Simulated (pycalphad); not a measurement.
**Effect of Li content in Al-Li**

CALPHAD calculation (pycalphad, COST 507 light-alloy database (1999)), 1 atm. The data set is of 1999 and partly superseded. Phase fractions are per mole of atoms. Kinetics are ignored, which matters at the lower temperatures.

```json
[
 {"alloy": "Al-3.9Li (at.%)", "liquidus (°C)": "660", "first solid": "FCC_A1", "solidus (°C)": "660", "phases at 107 °C": "FCC_A1 0.93, ALLI 0.07"},
 {"alloy": "Al-5.2Li (at.%)", "liquidus (°C)": "659", "first solid": "FCC_A1", "solidus (°C)": "658", "phases at 107 °C": "FCC_A1 0.91, ALLI 0.09"},
 {"alloy": "Al-7.8Li (at.%)", "liquidus (°C)": "?", "first solid": "FCC_A1", "solidus (°C)": "?", "phases at 107 °C": "?"},
 {"alloy": "Al-10.4Li (at.%)", "liquidus (°C)": "652", "first solid": "FCC_A1", "solidus (°C)": "635", "phases at 107 °C": "FCC_A1 0.79, ALLI 0.21"},
 {"alloy": "Al-20.8Li (at.%)", "liquidus (°C)": "620", "first solid": "FCC_A1", "solidus (°C)": "596", "phases at 107 °C": "FCC_A1 0.57, ALLI 0.43"}
]
```

Question: Some entries are withheld; supply them.

Answer: 
- Al-7.8Li (at.%), liquidus (°C): 656
- Al-7.8Li (at.%), solidus (°C): 649
- Al-7.8Li (at.%), phases at 107 °C: FCC_A1 0.85, ALLI 0.15

Database names, with the compositions (at.%) that they take in these runs: ALLI: Al 52-54 Li 46-48. FCC_A1 is fcc.
